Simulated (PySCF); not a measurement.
Gas-phase reaction: 2 SbH3 + 5 Cl2 → 2 SbCl5 + 3 H2

Method: PySCF energies (xtb for GFN2) plus ideal-gas RRHO corrections (1 bar). † marks an energy on the PBE0/def2-TZVP geometry and frequencies; other levels use their own. All species are closed-shell singlets. B3LYP is the form with VWN-RPA correlation. Sb: scalar-relativistic def2 core potential, no spin-orbit coupling.

B3LYP/def2-TZVP† gives ΔH°(298 K) = -951 kJ.

Question: What do GFN2-xTB, PBE0/def2-SVP†, LDA/def2-TZVP† give?

Answer: GFN2-xTB: -971 kJ; PBE0/def2-SVP†: -1051 kJ; LDA/def2-TZVP†: -1044 kJ. For scale, ΔH°(298 K) is -951 kJ at this level, -1049 kJ at ωB97M-V/def2-TZVP†, and runs from -1140 to -914 kJ over the 17 levels computed.
